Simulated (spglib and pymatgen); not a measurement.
Space group P6₃/mcm (No. 193); a = b = 9.7796 Å, c = 6.5743 Å, α = β = 90.00°, γ = 120.00°

| atom | site | symmetry | x | y | z |
|---|---|---|---|---|---|
| La | 6g | m2m | 0.3795 | 0.3795 | 0.2500 |
| Mn | 2b | -3.m | 0.0000 | 0.0000 | 0.0000 |
| Bi | 4d | 3.2 | 0.3333 | 0.6667 | 0.0000 |
| Bi | 6g | m2m | 0.2525 | 0.2525 | 0.7500 |

**Question.** What layers does a cut along (100) meet, and what is the surface unit cell?

**Answer.** Surface mesh 6.574 Å × 9.780 Å, angle 90.0°, area 64.29 Å². The stacking repeats (up to a lateral shift) every 8.469 Å. Layers (atoms within 0.1 Å grouped), per mesh:

```json
[
 {"layer": "1", "height (Å)": "0.00", "atoms": "Bi2", "gap to next (Å)": "0.68"},
 {"layer": "2", "height (Å)": "0.68", "atoms": "Bi2", "gap to next (Å)": "0.39"},
 {"layer": "3", "height (Å)": "1.08", "atoms": "La2", "gap to next (Å)": "2.04"},
 {"layer": "4", "height (Å)": "3.12", "atoms": "La2", "gap to next (Å)": "0.39"},
 {"layer": "5", "height (Å)": "3.51", "atoms": "Bi2", "gap to next (Å)": "0.68"},
 {"layer": "6", "height (Å)": "4.19", "atoms": "Bi2", "gap to next (Å)": "2.14"},
 {"layer": "7", "height (Å)": "6.33", "atoms": "Bi2 La2 Mn2", "gap to next (Å)": "2.14"}
]
```

Coordinates from mp-567915 of the Materials Project (computed, not measured). Worked out with spglib and pymatgen to 0.01 Å.
